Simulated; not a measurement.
DFT, PBE, plane waves, the program's default PAW files: TaGe2, atoms displaced (from the phase in space group 180, mp-7558) (Ge6Ta3), 9 atoms. Basis and mesh were picked for this test and aren't claimed converged.

| Quantity | Value |
|---|---|
| cell | 4.97, 4.97, 6.74 Å; 90, 90, 120° |
| distance to the nearest atom | 2.59 to 2.69 Å |
| task | single point |
| k mesh | 4×4×4 |
| hamiltonian.xc | pbe |
| kind of files | paw |
| scf.occupations.method | fermi_dirac |
| scf.occupations.width | 0.05 eV |
| output.forces | true |
| binding of workers (--pin) | off |
| k-point pools (--kpoint-pools) | 1 |
| memory maximum (--max-ram) | 8GiB |
| accuracy | medium (default) |
| basis.precision | auto (default) |
| basis.xc_grid | 2 (default) |
| scf.eigensolver.kind | auto (default) |
| scf.mixing.algorithm | auto (default) |
| scf.mixing.preconditioner | auto (default) |
| scf.convergence.dr2_threshold | 1.44494e-07 (default) |
| scf.lower_state_search | light (default) |
| k-points after symmetry | 36 |
| bands at the start | 71 |
| electrons | 123 |
| plane waves at Γ | 2813 |
| cutoff (eV) | 420 |
| FFT grid | 36×36×48 |
| symmetry operations | 1 |

One run each. The counts of a restarted run leave out the earlier run.

All on 4 threads. Base settings, kept where nothing else is said: earlier_run = none (default) (scf.initial_density.chi_scale, scf.initial_density.normalization, checkpoint.read, checkpoint.density_extrapolation, kpoints.initial_grid not set). The settings tried:
- checkpoint.read = first.ck, earlier_run = first_atom_moved_ang=0.1 orbitals_saved=false
- scf.initial_density.chi_scale = 0, scf.initial_density.normalization = cell
- checkpoint.read = first.ck, earlier_run = first_atom_moved_ang=0 orbitals_saved=false scf.convergence.dr2_threshold=0.001
- checkpoint.read = first.ck, earlier_run = first_atom_moved_ang=0.3 orbitals_saved=false
- kpoints.initial_grid = auto
- checkpoint.read = first.ck, earlier_run = first_atom_moved_ang=0 orbitals_saved=false hamiltonian.xc=lda
- checkpoint.read = first.ck, earlier_run = first_atom_moved_ang=0.1 orbitals_saved=false, checkpoint.density_extrapolation = none
- checkpoint.read = first.ck, earlier_run = first_atom_moved_ang=0.03 orbitals_saved=false
- scf.initial_density.chi_scale = 0.1
- checkpoint.read = first.ck, earlier_run = first_atom_moved_ang=0.1 orbitals_saved=false, checkpoint.density_extrapolation = follow_atoms
- checkpoint.read = first.ck, earlier_run = first_atom_moved_ang=0 orbitals_saved=true scf.convergence.dr2_threshold=0.001
- the base settings
- checkpoint.read = first.ck, earlier_run = first_atom_moved_ang=0 orbitals_saved=false kpoints.mp_grid.grid=2×2×2
- checkpoint.read = first.ck, earlier_run = first_atom_moved_ang=0.03 orbitals_saved=true, checkpoint.density_extrapolation = none

Problem. Name the extremes by SCF iterations (all cycles of the run, searches included): fewest, most, and any that don't converge.

Solution. Fewest SCF iterations (all cycles of the run, searches included), with those close behind: checkpoint.read = first.ck, earlier_run = first_atom_moved_ang=0 orbitals_saved=false scf.convergence.dr2_threshold=0.001 (3); checkpoint.read = first.ck, earlier_run = first_atom_moved_ang=0 orbitals_saved=true scf.convergence.dr2_threshold=0.001 (3); checkpoint.read = first.ck, earlier_run = first_atom_moved_ang=0.03 orbitals_saved=false (6). Most among those that reach the base run's result: kpoints.initial_grid = auto (15). All converged.

```
setting                                                                                                                                   SCF iterations (all cycles of the run, searches included)  applications of H to a band        end
----------------------------------------------------------------------------------------------------------------------------------------  ---------------------------------------------------------  ---------------------------  ---------
checkpoint.read = first.ck, earlier_run = first_atom_moved_ang=0 orbitals_saved=false scf.convergence.dr2_threshold=0.001                                                                         3                        30453  converged
checkpoint.read = first.ck, earlier_run = first_atom_moved_ang=0 orbitals_saved=true scf.convergence.dr2_threshold=0.001                                                                          3                        19500  converged
checkpoint.read = first.ck, earlier_run = first_atom_moved_ang=0.03 orbitals_saved=false                                                                                                          6                        36747  converged
the base settings                                                                                                                                                                                 7                        37270  converged
checkpoint.read = first.ck, earlier_run = first_atom_moved_ang=0.1 orbitals_saved=false                                                                                                           7                        43485  converged
checkpoint.read = first.ck, earlier_run = first_atom_moved_ang=0.1 orbitals_saved=false, checkpoint.density_extrapolation = follow_atoms                                                          7                        43485  converged
checkpoint.read = first.ck, earlier_run = first_atom_moved_ang=0 orbitals_saved=false hamiltonian.xc=lda                                                                                          7                        42428  converged
checkpoint.read = first.ck, earlier_run = first_atom_moved_ang=0 orbitals_saved=false kpoints.mp_grid.grid=2×2×2                                                                                  7                        41597  converged
scf.initial_density.chi_scale = 0.1                                                                                                                                                               8                        46985  converged
checkpoint.read = first.ck, earlier_run = first_atom_moved_ang=0.3 orbitals_saved=false                                                                                                           8                        43328  converged
scf.initial_density.chi_scale = 0, scf.initial_density.normalization = cell                                                                                                                       9                        44842  converged
checkpoint.read = first.ck, earlier_run = first_atom_moved_ang=0.03 orbitals_saved=true, checkpoint.density_extrapolation = none                                                                 10                        59129  converged
checkpoint.read = first.ck, earlier_run = first_atom_moved_ang=0.1 orbitals_saved=false, checkpoint.density_extrapolation = none                                                                 11                        69788  converged
kpoints.initial_grid = auto                                                                                                                                                                      15                        50076  converged
```

Keys are those of the program.
